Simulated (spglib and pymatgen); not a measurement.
## Sr2ScGaO5: one structure

```
Sr2ScGaO5
1.0
   -7.63647     2.99038     2.87940
    7.63647    -2.99038     2.87940
    7.63647     2.99038    -2.87940
Sr Sc Ga O
4 2 2 10
Cartesian
  5.93506  -0.12428   2.85884
  1.70140   3.11466  -0.02056
  1.70140  -0.12428   2.85884
  5.93506   3.11466  -0.02056
  7.63647   0.00000   0.00616
  0.00000   0.00000   0.00616
  3.81823   2.56270   2.69701
  3.81823   0.42768  -0.18238
  0.18190   1.47659   4.31443
  7.45456   1.51379   1.43503
 -0.18190   4.46697   1.43503
  0.18190   1.51379   1.43503
 -2.19808   2.58728   2.99083
  9.83455   0.40310   0.11143
 -5.43838   2.58728   2.99083
 13.07485   0.40310   0.11143
  3.81823   0.93982   3.71540
  3.81823   2.05056   0.83600
```

Give the reciprocal lattice vectors (with 2π) and the volume of the Brillouin zone.

rows in 1/Å:
```
0.0000  1.0506  1.0911
0.4114  0.0000  1.0911
0.4114  1.0506  0.0000
```

Zone volume 0.9431 Å⁻³.

Reduce the Γ-centred 8×8×8 Monkhorst–Pack mesh by symmetry and time reversal: how many points are left?

95 of 512.

Which high-symmetry points and path would a band plot use?

This is not unique; one that fits is the path of Hinuma et al. (seekpath, lattice type oI2): Γ–X, X–U_2, Y_0–Γ, Γ–Λ_0, G_2–X, Γ–R, R–W, W–S, S–Γ, Γ–T, T–W.

| point | k1 | k2 | k3 |
|---|---|---|---|
| Γ | 0.0000 | 0.0000 | 0.0000 |
| X | -0.5000 | 0.5000 | 0.5000 |
| U_2 | -0.2883 | 0.2883 | 0.7117 |
| Y_0 | 0.2883 | -0.2883 | 0.2883 |
| Λ_0 | 0.2855 | 0.2855 | -0.2855 |
| G_2 | -0.2855 | 0.7145 | 0.2855 |
| R | 0.0000 | 0.5000 | 0.0000 |
| W | 0.2500 | 0.2500 | 0.2500 |
| S | 0.5000 | 0.0000 | 0.0000 |
| T | 0.0000 | 0.0000 | 0.5000 |

Structure: Materials Project mp-1105158, relaxed with DFT. Analysis: spglib and pymatgen, 0.01 Å.
